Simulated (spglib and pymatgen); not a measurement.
## SmPPt: a form to analyse

A powder of SmPPt is hexagonal.

Simulated powder pattern, Cu Kα, λ = 1.54184 Å (kinematic, ideal powder, no thermal factors, no anomalous dispersion; the 18 strongest lines at most, above 1 %, up to 2θ = 90°):

| 2θ (°) | I/Imax (%) |
|---|---|
| 22.28 | 3.1 |
| 24.79 | 25 |
| 33.57 | 100 |
| 43.66 | 38 |
| 45.46 | 11 |
| 49.55 | 2.2 |
| 50.85 | 3.9 |
| 52.47 | 7.1 |
| 56.17 | 23 |
| 64.86 | 24 |
| 69.22 | 3.2 |
| 70.57 | 3.0 |
| 73.73 | 21 |
| 76.35 | 9.6 |
| 80.18 | 6.6 |
| 86.78 | 3.6 |

Task: Assign Miller indices and find the cell.

Result: Centring P, a = b = 4.147 Å, c = 3.990 Å, α = β = 90.00°, γ = 120.00°. Lines: 22.28° (0001), 24.79° (1 0 -1 0), 33.57° (1 0 -1 1), 43.66° (1 1 -2 0), 45.46° (0002), 49.55° (1 1 -2 1), 50.85° (2 0 -2 0), 52.47° (1 0 -1 2), 56.17° (2 0 -2 1), 64.86° (1 1 -2 2), 69.22° (2 1 -3 0), 70.57° (2 0 -2 2), 73.73° (2 1 -3 1), 76.35° (1 0 -1 3), 80.18° (3 0 -3 0), 86.78° (2 1 -3 2). The structure behind the pattern has space group P-6m2 (No. 187); the lines alone need not fix it.

Coordinates from mp-10738 of the Materials Project (computed, not measured). (spglib and pymatgen; tolerance 0.01 Å.)
